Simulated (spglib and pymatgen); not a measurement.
Space group P2/c (No. 13); a = 7.631 Å, b = 5.345 Å, c = 11.371 Å, α = 90.00°, β = 104.51°, γ = 90.00°

| atom | site | symmetry | x | y | z |
|---|---|---|---|---|---|
| Y | 4g | 1 | 0.2033 | 0.1867 | 0.5779 |
| Y | 2e | 2 | 0.0000 | 0.2611 | 0.2500 |
| Y | 2f | 2 | 0.5000 | 0.3175 | 0.2500 |
| W | 4g | 1 | 0.2780 | 0.7459 | 0.3863 |
| O | 4g | 1 | 0.3659 | 0.1536 | 0.0480 |
| O | 4g | 1 | 0.1501 | 0.4743 | 0.4299 |
| O | 4g | 1 | 0.2891 | 0.0154 | 0.2717 |
| O | 4g | 1 | 0.4904 | 0.6426 | 0.1130 |
| O | 4g | 1 | 0.2133 | 0.5386 | 0.2283 |
| O | 4g | 1 | 0.0627 | 0.0403 | 0.8963 |

Do the factor-group analysis of the Γ-point phonons.

Point group 2/m, 36 atoms in the primitive cell, 108 modes. Γ = 26Ag + 28Bg + 26Au + 28Bu. Acoustic: Au + 2Bu. IR active: 25Au + 26Bu. Raman active: 26Ag + 28Bg. Silent: none. (Labels as in phonopy's character tables, standard setting.)

The structure is the DFT-relaxed one (GGA, GGA+U or r2SCAN) of Materials Project entry mp-559510. (spglib and pymatgen; tolerance 0.01 Å.)
